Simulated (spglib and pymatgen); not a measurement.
## Zn13Co in C2/m

Space group C2/m (No. 12); a = 10.5956 Å, b = 7.4455 Å, c = 5.0266 Å, α = γ = 90.00°, β = 101.39°

| atom | site | symmetry | x | y | z |
|---|---|---|---|---|---|
| Zn | 2a | 2/m | 0.0000 | 0.0000 | 0.0000 |
| Zn | 4i | m | 0.3866 | 0.0000 | 0.0663 |
| Zn | 4i | m | 0.2218 | 0.0000 | 0.3705 |
| Zn | 8j | 1 | 0.0766 | 0.2946 | 0.3183 |
| Zn | 8j | 1 | 0.3236 | 0.3201 | 0.2010 |
| Co | 2c | 2/m | 0.5000 | 0.5000 | 0.5000 |

Task: Generate every atomic position in the conventional cell.

Result: 28 atoms, in fractional coordinates:

```json
[
 {"atom": "Zn", "x": "0.0000", "y": "0.0000", "z": "0.0000"},
 {"atom": "Zn", "x": "0.5000", "y": "0.5000", "z": "0.0000"},
 {"atom": "Zn", "x": "0.1134", "y": "0.5000", "z": "0.9337"},
 {"atom": "Zn", "x": "0.3866", "y": "0.0000", "z": "0.0663"},
 {"atom": "Zn", "x": "0.6134", "y": "0.0000", "z": "0.9337"},
 {"atom": "Zn", "x": "0.8866", "y": "0.5000", "z": "0.0663"},
 {"atom": "Zn", "x": "0.2218", "y": "0.0000", "z": "0.3705"},
 {"atom": "Zn", "x": "0.2782", "y": "0.5000", "z": "0.6295"},
 {"atom": "Zn", "x": "0.7218", "y": "0.5000", "z": "0.3705"},
 {"atom": "Zn", "x": "0.7782", "y": "0.0000", "z": "0.6295"},
 {"atom": "Zn", "x": "0.0766", "y": "0.2946", "z": "0.3183"},
 {"atom": "Zn", "x": "0.0766", "y": "0.7054", "z": "0.3183"},
 {"atom": "Zn", "x": "0.4234", "y": "0.2054", "z": "0.6817"},
 {"atom": "Zn", "x": "0.4234", "y": "0.7946", "z": "0.6817"},
 {"atom": "Zn", "x": "0.5766", "y": "0.2054", "z": "0.3183"},
 {"atom": "Zn", "x": "0.5766", "y": "0.7946", "z": "0.3183"},
 {"atom": "Zn", "x": "0.9234", "y": "0.2946", "z": "0.6817"},
 {"atom": "Zn", "x": "0.9234", "y": "0.7054", "z": "0.6817"},
 {"atom": "Zn", "x": "0.1764", "y": "0.1799", "z": "0.7990"},
 {"atom": "Zn", "x": "0.1764", "y": "0.8201", "z": "0.7990"},
 {"atom": "Zn", "x": "0.3236", "y": "0.3201", "z": "0.2010"},
 {"atom": "Zn", "x": "0.3236", "y": "0.6799", "z": "0.2010"},
 {"atom": "Zn", "x": "0.6764", "y": "0.3201", "z": "0.7990"},
 {"atom": "Zn", "x": "0.6764", "y": "0.6799", "z": "0.7990"},
 {"atom": "Zn", "x": "0.8236", "y": "0.1799", "z": "0.2010"},
 {"atom": "Zn", "x": "0.8236", "y": "0.8201", "z": "0.2010"},
 {"atom": "Co", "x": "0.0000", "y": "0.0000", "z": "0.5000"},
 {"atom": "Co", "x": "0.5000", "y": "0.5000", "z": "0.5000"}
]
```

The structure is the DFT-relaxed one (GGA, GGA+U or r2SCAN) of Materials Project entry mp-30568. Analysis: spglib and pymatgen, 0.01 Å.
